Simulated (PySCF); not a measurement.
Gas-phase reaction: 4 TaCl₄NH₂ = 2 TaCl₃NH + 2 TaCl₅ + 3 H₂ + N₂

Energies from PySCF, thermal terms from the rigid-rotor harmonic-oscillator model, ideal gas at 1 bar. † marks an energy on the PBE0/def2-TZVP geometry and frequencies. MP2 freezes the core. All species are closed-shell singlets. B3LYP is the form with VWN-RPA correlation. Ta: scalar-relativistic def2 core potential, no spin-orbit coupling. TaCl₄NH₂, TaCl₃NH: computed as isolated molecules; such fragments, hydroxides, amides, oligomers or adducts are transient or little studied in the gas. MP2 isn't extrapolated to the basis-set limit; its ΔH°(298 K) is 203.5 kJ in def2-SVP and 245.2 kJ in def2-TZVPP. The harmonic model lacks anharmonicity and excited electronic states, which grow with temperature; levels with a mode under 35 cm⁻¹ are left out. Soft modes under 120 cm⁻¹ make the harmonic entropy rough for TaCl₄NH₂, TaCl₃NH, TaCl₅.

ΔH° and ΔS° at 298 K: B3LYP/def2-TZVP† 260 kJ, 485 J/K; HF/def2-TZVP† 258 kJ, 485 J/K; MP2/def2-TZVPP† 245 kJ, 485 J/K; PBE0/def2-SVP† 364 kJ, 485 J/K.

### Question
With the heat capacities included, give log10 K (1 bar) at 600, 1200, 1600, 1800, 2500 K from B3LYP/def2-TZVP†, HF/def2-TZVP†, MP2/def2-TZVPP†, PBE0/def2-SVP†.

### Answer
```tsv
T (K)	B3LYP/def2-TZVP†	HF/def2-TZVP†	MP2/def2-TZVPP†	PBE0/def2-SVP†
600	2.9	3.0	4.2	-6.2
1200	14.3	14.3	14.9	9.7
1600	17.0	17.0	17.5	13.6
1800	17.8	17.9	18.3	14.8
2500	19.6	19.7	19.9	17.4
```
